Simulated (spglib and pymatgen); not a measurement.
LaBi3: cubic, a = 5.0118 Å, b = 5.0118 Å, c = 5.0118 Å, α = 90.00°, β = 90.00°, γ = 90.00°.

### Question
Compute d for (130) and (3 -1 -1) and their interplanar angle.

### Answer
d(130) = 1.585 Å, d(3 -1 -1) = 1.511 Å, angle between normals 90.0°; both lie in the zone [-3 1 -10].

### Question
Compute d for (2 -1 0) and (-2 -1 3) and their interplanar angle.

### Answer
d(2 -1 0) = 2.241 Å, d(-2 -1 3) = 1.339 Å, angle between normals 111.0°; both lie in the zone [-3 -6 -4].

### Question
Give the spacings of the planes (-2 2 1) and (3 -1 3) and the angle between them.

### Answer
d(-2 2 1) = 1.671 Å, d(3 -1 3) = 1.150 Å, angle between normals 112.5°; both lie in the zone [7 9 -4].

Coordinates from mp-867248 of the Materials Project (computed, not measured). Worked out with spglib and pymatgen to 0.01 Å.
